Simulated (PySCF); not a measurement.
Gas-phase reaction: 4 SiF₃NH₂ → Si(NH₂)₄ + 3 SiF₄

Method: PySCF energies plus ideal-gas RRHO corrections (1 bar). † marks an energy on the PBE0/def2-TZVP geometry and frequencies; other levels use their own. CCSD(T) freezes the core. 6-31G* has spherical d functions here. All species are closed-shell singlets. SiF₃NH₂, Si(NH₂)₄: computed as isolated molecules; such fragments, hydroxides, amides, oligomers or adducts are transient or little studied in the gas. CCSD(T) isn't extrapolated to the basis-set limit.

BLYP/def2-TZVP† gives ΔH°(298 K) = 63 kJ.

Task: What do PBE/def2-SVP, HF/6-31G*, CCSD(T)/def2-SVP† give?

Result: PBE/def2-SVP: 78 kJ; HF/6-31G*: 76 kJ; CCSD(T)/def2-SVP†: 71 kJ. For scale, ΔH°(298 K) is 63 kJ at this level, 60 kJ at ωB97M-V/def2-TZVP†, and runs from 43 to 103 kJ over the 18 levels computed.
